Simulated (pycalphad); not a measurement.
All values are pycalphad results on the COST 507 light-alloy database (1999) (1 atm), not direct measurements. These are 1990s assessments: newer ones move some temperatures and phases. Kinetics are ignored, which matters at the lower temperatures.

Question: How does the equilibrium phase assembly of Al-4.39Zr (wt.%) change on cooling from 1850 K to 530 K?

Answer: 
```json
[
 {"T (K)": "1380.7", "phases above": "liquid", "phases below": "AL3ZR + liquid"},
 {"T (K)": "933.9", "phases above": "AL3ZR + liquid", "phases below": "AL3ZR + fcc"}
]
```
Changes were sought between steps of 40 K, so a narrower field can be missed.

Database names, with the compositions (at.%) that they take in these runs: AL3ZR: Al 75 Zr 25.
